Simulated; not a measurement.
Input and output of a self-consistent single point for a (110) slab of V (cut from a parent of space group no. 229; 5 atoms in the cell) (unnamed code).

Method: PBE (plane waves, PAW; the unnamed code).

```yaml
crystal:
  lattice:
    - [2.61094, 0.00000, 0.00000]
    - [-3.48125, 2.46162, 0.00000]
    - [0.00000, 0.00000, 22.52730]
  atoms:
    - { symbol: V, position: [0.00000, 0.75000, 0.31073] }
    - { symbol: V, position: [0.00000, 0.25000, 0.40537] }
    - { symbol: V, position: [0.00000, 0.75000, 0.50000] }
    - { symbol: V, position: [0.00000, 0.25000, 0.59463] }
    - { symbol: V, position: [0.00000, 0.75000, 0.68927] }
```

Reference input (self-consistent single point, DFT, PBE, plane waves, default PAW files): basis.ecutwfc = 420 eV; kpoints.mp_grid.grid = 12 12 1; hamiltonian.xc = pbe; hamiltonian.pseudopotentials = {kind: paw} (the program's default PAW files); scf.occupations.method = gaussian; scf.occupations.width = 0.1 eV. This run's input differs from it in these lines:

Input for the unnamed code:
```diff
@@ -15,3 +15,3 @@
   mp_grid:
-    grid: [12, 12, 1]
+    grid: [56, 56, 1]
 hamiltonian:
```

The program printed (abridged):

```
SCF iter   1: F=—  HF=-14560.079172 eV  |F-HF|=—  |Δ(HF+E_count)|=         —  Δρ=1.36e-2  dr2=1.48e0  ethr=1.77e-3  ⟨swp⟩=7.8  Hψ=137088  notcnv=0  defer=1
all-band conjugate gradients solve this SCF's bands
preconditioner: auto → LDOS
SCF iter   2: F=—  HF=-14560.042925 eV  |F-HF|=—  |Δ(HF+E_count)|=   3.62e-2  Δρ=4.66e-3  dr2=8.42e-2  ethr=1.77e-3  ⟨swp⟩=2.2  Hψ=42454  notcnv=0  defer=573
   [... lines left out ...]
SCF iter   6: F=—  HF=-14560.036014 eV  |F-HF|=—  |Δ(HF+E_count)|=   1.16e-4  Δρ=4.90e-5  dr2=4.69e-6  ethr=6.67e-8  ⟨swp⟩=2.1  Hψ=42831  notcnv=0  defer=295
SCF iter   7: F=—  HF=-14560.036015 eV  |F-HF|=—  |Δ(HF+E_count)|=   1.09e-6  Δρ=2.16e-5  dr2=1.59e-6  ethr=7.21e-9  ⟨swp⟩=3.4  Hψ=62968  notcnv=0  defer=295
SCF iter   8: F=—  HF=-14560.036015 eV  |F-HF|=—  |Δ(HF+E_count)|=   2.09e-8  Δρ=7.41e-6  dr2=1.91e-7  ethr=2.45e-9  ⟨swp⟩=2.0  Hψ=40987  notcnv=0  defer=295
SCF iter   9: F=-14560.036015 eV  HF=-14560.036015 eV  |F-HF|=8.23e-9  |Δ(HF+E_count)|=   1.17e-8  Δρ=2.17e-6  dr2=1.02e-8  ethr=1.54e-10  ⟨swp⟩=11.1  Hψ=127032  notcnv=0
SCF 1 converged in 9 iterations: F = -14560.036015 eV  dr2 = 1.02e-8
Free energy (F): -14560.036015 eV
Internal energy: -14559.989299 eV  (E = F + TS)
E sigma→0 (E₀):  -14560.012657 eV
Entropy (-TS):   -0.046716 eV (-9.343 meV/atom)
Fermi energy:    5.333192 eV
--- Forces (eV/Å), atoms counted from 1 ---
  atom   1  V      0.00000000     0.00000000     0.54859007
  atom   2  V      0.00000000     0.00000000    -0.30766711
  atom   3  V      0.00000000     0.00000000     0.00000000
  atom   4  V      0.00000000     0.00000000     0.30766711
  atom   5  V      0.00000000     0.00000000    -0.54859007
--- Stress (GPa, compression-positive) ---
       -4.872444       0.666778       0.000000
        0.666778      -4.400961       0.000000
        0.000000       0.000000      -3.724831
  P = ⅓ Tr σ = -4.3327 GPa (-43.327 kbar)
  The stress holds the Pulay correction. Without it, at fixed plane waves, as pw.x and ABINIT print it: P = -4.3698 GPa
```

The run converged in 9 iterations. Against the reference run the free energy drops by 1.2 meV/atom and the largest force moves little (0.550 to 0.549 eV/Å).

The starting cell has typed, rounded lattice constants, without a prior relaxation at this level. The slab is cut from that crystal, and its faces are unrelaxed. Its lattice was rescaled by up to half a per cent. Spin polarisation is off.

Cost on one core of a shared machine: roughly 4 min.
